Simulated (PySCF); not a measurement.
Gas-phase reaction: 2 Ga(CH3)3 + 3 C = 2 GaH3 + 3 C3H4 (allene)

Energies from PySCF, thermal terms from the rigid-rotor harmonic-oscillator model, ideal gas at 1 bar. † marks an energy on the PBE0/def2-TZVP geometry and frequencies; other levels use their own. MP2 and CCSD(T) freeze the core. 6-31G* has spherical d functions here. Open shells (unrestricted): C (multiplicity 3, electronic degeneracy 9); the rest are closed-shell singlets. Spin-orbit splitting is ignored; it lowers the true energy and changes the entropy of C. Ga: all electrons, no relativistic terms. Methyl groups turn as free rotors in Ga(CH3)3. GaH3: computed as isolated molecules; such fragments, hydroxides, amides, oligomers or adducts are transient or little studied in the gas. MP2 isn't extrapolated to the basis-set limit; its ΔH°(298 K) is -1242.9 kJ in def2-SVP and -1223.9 kJ in def2-TZVPP. CCSD(T) isn't extrapolated to the basis-set limit. The harmonic model lacks anharmonicity and excited electronic states, which grow with temperature; levels with a mode under 35 cm⁻¹ are left out.

ΔH° and ΔS° at 298 K: CCSD(T)/def2-SVP† -1230 kJ, -23 J/K; HF/6-31G* -770 kJ, -22 J/K; HF/def2-TZVP† -815 kJ, -23 J/K; MP2/def2-TZVPP† -1224 kJ, -23 J/K; PBE0/def2-QZVP† -1309 kJ, -23 J/K; PBE0/def2-SVP† -1334 kJ, -23 J/K.

**Question.** With the heat capacities included, give log10 K (1 bar) at 600, 1000, 1200, 1400, 2000 K from CCSD(T)/def2-SVP†, HF/6-31G*, HF/def2-TZVP†, MP2/def2-TZVPP†, PBE0/def2-QZVP†, PBE0/def2-SVP†.

**Answer.** 
| T (K) | CCSD(T)/def2-SVP† | HF/6-31G* | HF/def2-TZVP† | MP2/def2-TZVPP† | PBE0/def2-QZVP† | PBE0/def2-SVP† |
|---|---|---|---|---|---|---|
| 600 | 105.7 | 65.7 | 69.6 | 105.2 | 112.6 | 114.7 |
| 1000 | 62.6 | 38.6 | 41.0 | 62.3 | 66.8 | 68.1 |
| 1200 | 51.9 | 31.9 | 33.8 | 51.6 | 55.3 | 56.4 |
| 1400 | 44.2 | 27.0 | 28.7 | 44.0 | 47.1 | 48.1 |
| 2000 | 30.3 | 18.3 | 19.5 | 30.2 | 32.4 | 33.0 |
